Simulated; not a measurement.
# Random rock-salt alloy of TiN and WN: a scan of a strain by script

The script changes a strain step by step and solves each geometry.

Main program and level: unnamed code; Kohn-Sham DFT, revPBE, PAW set soft_1, plane waves.

### Step 1. Set-up

The cell holds 64 atoms: 28 Ti, 32 N and 4 W. Cell: a = 8.456 Å, b = 8.456 Å, c = 8.456 Å, α = 90.0°, β = 90.0°, γ = 90.0°. Rock-salt TiN, 2 x 2 x 2 conventional cells, 4 of 32 Ti sites given to W at random (x = 0.125), lattice by Vegard's rule (a = 4.228 A); displaced by a Gaussian of 0.02 A.

### Step 2. The script

The script builds the cell with ASE, from fixed seeds where it draws at random, so the run can be repeated from this text alone. The 2×2×2 mesh is chosen so that along the periodic directions points times cell width come to 16.9 Å or more. A smearing of 0.025 eV is typed, narrow for a metal. The PAW files are read from a folder beside the script (unnamed code's set soft_1), and the density starts from superposed atoms. These files were made with PBE and serve the other functionals as an approximation. The atoms are relaxed first, so that the scan starts at or near a minimum at this cell. No cutoff is typed, so the potentials' recommended one is used (420 eV). Small strains of both signs give the curvature.

sweep.py reads:

```python
import time
import warnings
import numpy as np
from ase.build import bulk
import dft as az

warnings.simplefilter("ignore", az.DeckWarning)
u = bulk('TiN', 'rocksalt', a=4.228, cubic=True)
atoms = u.repeat([2, 2, 2])
rng = np.random.default_rng(132)
sites = rng.permutation([a.index for a in atoms if a.symbol == 'Ti'])
new = ['W'] * 4
for k, e in zip(sites, new): atoms[k].symbol = e
atoms.rattle(0.02, seed=132)
atoms.wrap()
print("formula", atoms.get_chemical_formula(mode="reduce") if len(atoms) < 20 else atoms.get_chemical_formula())
print("cell (A, deg)", np.round(atoms.cell.cellpar(), 3))

def setup(atoms):
    return (
        az.Crystal.from_ase(atoms)
        .calculation()
        .functional("revpbe")
        .pseudopotentials("paw", paw={"folder": "./paw"}, xc_functional="pbe")
        .kpoints(2, 2, 2)
        .occupations("gaussian", width=0.025)
    )

def gap_of(report):
    e = np.concatenate(report["eigenvalues_ev"]); f = np.concatenate(report["occupations"])
    f = f / f.max()  # a half-filled level counts on both sides, so the gap is then zero
    return e[f > 0.3].max(), e[f < 0.7].min()

def relaxed(atoms):
    steps = []
    calc = setup(atoms).relax(force_tolerance=0.03, max_steps=69).forces()
    keep = lambda event: steps.append(event["data"]) if event["event"] == "relax_step" and event["data"].get("accepted", True) else None
    try:
        az.Session.from_yaml(calc.to_yaml()).plan(threads=4).execute(on_event=keep)
    except az.NonConvergedError as error:
        print("relaxation stopped at the step limit:", str(error).split(". ")[0])
    final = atoms.copy()
    final.set_cell(steps[-1].get("cell_ang", atoms.cell))
    final.positions = steps[-1]["positions_ang"]
    print(f"{len(steps)} steps, energy change {steps[-1]['lagrangian_ev'] - steps[0]['lagrangian_ev']:+.3f} eV, largest force component {steps[-1]['allowed_force_max_ev_ang']:.3f} eV/A", flush=True)
    return final

start = time.time()
start_cell = relaxed(atoms)
start_cell.set_constraint()
print(f"relaxed first, in {time.time() - start:.0f} s")

rows = []
for x in [-0.03, -0.02, -0.01, 0, 0.01, 0.02, 0.03]:
    a = start_cell.copy()
    a.set_cell(a.cell[:] @ (np.eye(3) + x * np.array([[1, 0, 0], [0, 0, 0], [0, 0, 0]])), scale_atoms=True)
    try:
        r = setup(a).forces().stress().band_table().run(threads=4).report
    except az.DftError as error:
        print(x, 'failed:', str(error)[:110])
        continue
    print(x, f"F = {r['free_energy_ev']:.4f} eV after {r['n_iterations']} iterations", flush=True)
    homo, lumo = gap_of(r)
    rows.append((x, r['free_energy_ev'], np.sqrt(np.mean(np.square(r['forces_ev_ang']))), max(lumo - homo, 0), np.trace(r['stress_gpa']) / 3))
low = min(e for _, e, *_ in rows)
print("    strain  E - Emin (meV/atom)  rms force (eV/A)  gap (eV)  P (GPa)")
for x, e, f, gap, p in rows:
    print(f"{x:10.3f} {1000 * (e - low) / len(atoms):20.2f} {f:17.3f} {gap:9.3f} {p:8.2f}")
```

On the command line:

```console
$ python sweep.py
```

What it wrote:

```text
formula N32Ti28W4
cell (A, deg) [ 8.456  8.456  8.456 90.    90.    90.   ]
5 steps, energy change -0.689 eV, largest force component 0.028 eV/A
relaxed first, in 188 s
-0.03 F = -124071.3772 eV after 12 iterations
-0.02 F = -124072.5623 eV after 12 iterations
-0.01 F = -124073.3989 eV after 12 iterations
0 F = -124073.9217 eV after 12 iterations
0.01 F = -124074.1655 eV after 13 iterations
0.02 F = -124074.1586 eV after 13 iterations
0.03 F = -124073.9257 eV after 13 iterations
    strain  E - Emin (meV/atom)  rms force (eV/A)  gap (eV)  P (GPa)
    -0.030                43.57             0.069     0.028    20.90
    -0.020                25.05             0.046     0.000    16.83
    -0.010                11.98             0.023     0.026    13.14
     0.000                 3.81             0.009     0.000     9.78
     0.010                 0.00             0.022     0.000     6.74
     0.020                 0.11             0.036     0.000     3.97
     0.030                 3.75             0.047     0.030     1.48
```

Run time: 12 min. Hardware: 4 threads of Arm Neoverse V1, shared host; peak memory 5 GiB.

### Step 3. What came out

| Quantity | Value |
| --- | --- |
| lowest point of the scan | a strain of +0.01 |
| energy range | 43.6 meV/atom |
| curvature of the energy density for a stretch along x | 749 GPa |

**Reading.** The lowest of the points computed is at a strain of +0.01; the scan spans 43.6 meV/atom. The curvature for a stretch along x is 749 GPa; the ions are clamped to the strained cell, which stiffens it against the relaxed value when the start is relaxed, and any stress left in the start enters it too (here 9.8 GPa). Bands overlap or touch in every run, so the cell is a metal at this level and any non-zero gap printed is a spacing between sampled levels. A metal needs a dense mesh, and this one wasn't tested.

[Logs are printed without paths, hosts, clocks, repeated set-up lines and the standing remarks that a program may print on its own settings, such as how far it seeks lower states.]

[Hosts, paths, dates, database ids (printed as entryN), source tags and the programs' standing remarks are cut or masked in the printed files.]

[Scripts of this kind were picked in part by their result: those with far moves, changed bonds, near-zero gaps or large misses at database cells are mostly left out.]
